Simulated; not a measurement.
Defect migration in silicon with all lengths changed by +1 %: interstitial B, charge state +1. These are PBE, PAW (plane waves to 420 eV) values and carry that method's errors.

Settings of the input:

Input for a build of the program from before 0.2:
```yaml
basis:
  ecutwfc: 420
  ecutrho_ratio: 4
  xc_grid: 2
kpoints:
  mp_grid: { grid: [2, 2, 2], shift: [0.5, 0.5, 0.5] }
hamiltonian:
  xc: pbe
  dispersion: none
  pseudopotentials: { kind: paw }
total_charge: 1
scf:
  occupations: { method: fermi_dirac, width: 0.01 }
  n_bands: 143
  lower_state_search: "off"
neb:
  images: 5
  f_tol: 0.05
  max_iterations: 50
  parallel_images: "off"
  order_check: false
```

End of the output, shortened:

```
SCF 241 converged in 6 iterations: F = -40850.095046 eV  dr2 = 7.93e-8
SCF 242 converged in 2 iterations: F = -40849.760116 eV  dr2 = 4.50e-8
NEB iter  48: max|band force component| = 1.904e-1 eV/Å  barrier→ = 0.0468 eV  barrier← = 0.0468 eV  CI = image 5  Δτ_max = 0.1500 Å  (28 SCF iters)
SCF 243 converged in 7 iterations: F = -40850.120037 eV  dr2 = 1.26e-8
SCF 244 converged in 7 iterations: F = -40849.826584 eV  dr2 = 8.50e-9
SCF 245 converged in 6 iterations: F = -40849.793192 eV  dr2 = 6.62e-8
SCF 246 converged in 7 iterations: F = -40849.876406 eV  dr2 = 1.21e-8
SCF 247 converged in 2 iterations: F = -40849.760116 eV  dr2 = 4.08e-8
NEB iter  49: max|band force component| = 3.951e-1 eV/Å  barrier→ = 0.0468 eV  barrier← = 0.0468 eV  CI = image 5  Δτ_max = 0.0755 Å  (29 SCF iters)
SCF 248 converged in 6 iterations: F = -40850.195209 eV  dr2 = 2.59e-8
SCF 249 converged in 6 iterations: F = -40849.835437 eV  dr2 = 2.06e-8
SCF 250 converged in 6 iterations: F = -40849.812813 eV  dr2 = 4.38e-8
SCF 251 converged in 7 iterations: F = -40849.985283 eV  dr2 = 9.10e-9
SCF 252 converged in 2 iterations: F = -40849.760116 eV  dr2 = 3.81e-8
NEB iter  50: max|band force component| = 1.359e-1 eV/Å  barrier→ = 0.0468 eV  barrier← = 0.0468 eV  CI = image 5  Δτ_max = 0.0861 Å  (27 SCF iters)
Free energy (F): -40849.760116 eV
Harris-Foulkes:  -40849.760116 eV  (|F-HF|=5.24e-10)
Internal energy: -40849.760116 eV  (E = F + TS)
E sigma→0 (E₀):  -40849.760116 eV
Fermi energy:    5.965985 eV
  max |Σ_I F_I| component: 9.65e-6 eV/Å
  band table: 143 bands, the self-consistency loop's own, not solved further and not probed for missing levels
```

Problem. The run ended here. Did the program accept it as a result?

Solution. No. It said: NEB band did not converge after 50 iterations: max|band force component| = 1.36e-1 eV/Å (threshold 5.0e-2); raise `neb.max_iterations` in a new run, which can start from the last band evaluated (`neb.initial_path`, with `crystal.atoms` and `neb.final_atoms` set to its first and last images), add images, or start from endpoints closer to local minima.
